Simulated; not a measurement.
DFT, LDA, plane waves, its soft PAW files of 3 December, spin-polarised: CrCl3, supercell, atoms displaced (from the phase in space group 148, mp-567504) (Cl12Cr4), 16 atoms, spin-polarised from a ferromagnetic start (4 μB on Cr). Basis and mesh were picked for this test and aren't claimed converged.

```
Property                                                                  Value
---------------------------------------  --------------------------------------
cell                                     6.89, 13.79, 6.89 Å; 51.6, 51.6, 51.6°
distance to the nearest atom                                     2.29 to 2.36 Å
task                                                               single point
k mesh                                                                    4×2×4
hamiltonian.xc                                                              lda
kind of files                                                               paw
scf.occupations.method                                                 gaussian
scf.occupations.width                                                   0.05 eV
output.forces                                                              true
magnetization.spin_polarized                                               true
binding of workers (--pin)                                                  off
k-point pools (--kpoint-pools)                                                1
memory maximum (--max-ram)                                                 8GiB
accuracy                                                       medium (default)
basis.precision                                                  auto (default)
basis.xc_grid                                                       1 (default)
scf.eigensolver.kind                                             auto (default)
scf.convergence.dr2_threshold                                   1e-07 (default)
scf.lower_state_search                                          light (default)
k-points after symmetry (for each spin)                                      20
bands at the start                                                           94
electrons                                                                   140
plane waves at Γ                                                           7251
cutoff (eV)                                                                 420
FFT grid                                                               48×96×48
symmetry operations                                                           1
```

Settings of this run: scf.mixing.algorithm = broyden, scf.mixing.preconditioner = auto, scf.mixing.beta = 0.1; 4 threads.

```tsv
iteration	dr2 (eV)	Hψ
1	4.54e1	17437
2	2.84e1	5548
3	3.17e0	9264
4	1.02e0	6433
5	7.18e-1	4280
6	7.27e-2	7508
7	6.44e-2	4126
8	1.69e-2	6985
9	1.04e-2	6985
10	4.61e-3	3761
11	4.21e-3	5553
12	2.58e-4	5644
13	3.11e-4	5434
14	8.34e-5	5457
15	2.38e-5	6377
16	2.16e-5	6480
17	2.93e-6	5186
18	2.45e-6	3760
19	9.35e-7	6482
20	3.84e-7	5441
21	2.40e-7	6262
22	1.22e-7	5346
23	7.43e-8	3760
24	2.59e-8	6497
25	2.22e-8	5172
26	2.22e-8	3760
27	2.21e-8	3760
28	2.14e-8	3760
29	1.91e-8	3760
30	1.39e-8	4642
31	1.10e-8	10773
```

It converged after 31 SCF iterations. The residual passes the threshold 8 iterations ahead of the end: the program's stop has further conditions (on the energy's change, on-site and spin residuals, and checks that can put off the close).

The cycle is slow. Which setting should be changed?

Several could match; the one computed here: scf.mixing.beta = 1 (12 SCF iterations) or scf.mixing.beta = 0.7 (13 SCF iterations), all else kept. The other changes of this size gave: scf.mixing.beta = not set (16); scf.mixing.beta = 0.3 (16). In that run the program took: scf.eigensolver.kind band_cg, --slots 4. The first change moves the result by: energy under 0.001 meV/atom, forces (largest component) 0.019 meV/Å, magnetization equal as printed, absolute magnetization under 0.001 μB/atom. Counts are of single runs.

Keys are those of the program.
